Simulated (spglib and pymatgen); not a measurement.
Space group Pnma (No. 62); a = 6.0493 Å, b = 3.1289 Å, c = 8.2104 Å, α = β = γ = 90.00°

```csv
atom,site,symmetry,x,y,z
Nb,4c,.m.,0.1322,0.2500,0.8673
Ni,4c,.m.,0.4990,0.2500,0.1151
B,4c,.m.,0.2412,0.2500,0.5769
B,4c,.m.,0.1709,0.2500,0.1670
```

Q: Which lines does a powder of this crystal give with Fe Kα radiation (λ = 1.93735 Å)?

A: Simulated powder pattern, Fe Kα, λ = 1.93735 Å (kinematic, ideal powder, no thermal factors, no anomalous dispersion; the 30 strongest lines at most, above 1 %, up to 2θ = 90°):

```
2θ (°)  I/Imax (%)    hkl
------  ----------  -----
33.14           30  (102)
37.36          6.7  (200)
38.70          3.7  (011)
39.91           25  (201)
43.18           18  (111)
45.72          1.4  (103)
49.78          100  (112)
52.90           27  (210)
54.88           12  (211)
56.32           29  (004)
57.02          7.3  (203)
59.30           20  (301)
59.57           15  (113)
64.72          5.7  (302)
69.35           10  (213)
69.55          3.0  (204)
71.40          4.6  (311)
73.27           11  (303)
76.51           14  (020)
80.92           15  (214)
83.55          1.4  (015)
84.33          4.3  (205)
84.48          3.1  (313)
85.95          5.0  (122)
86.50          1.2  (115)
88.39          1.3  (220)
89.99          5.8  (221)
```

Coordinates from mp-1188857 of the Materials Project (computed, not measured). (spglib and pymatgen; tolerance 0.01 Å.)
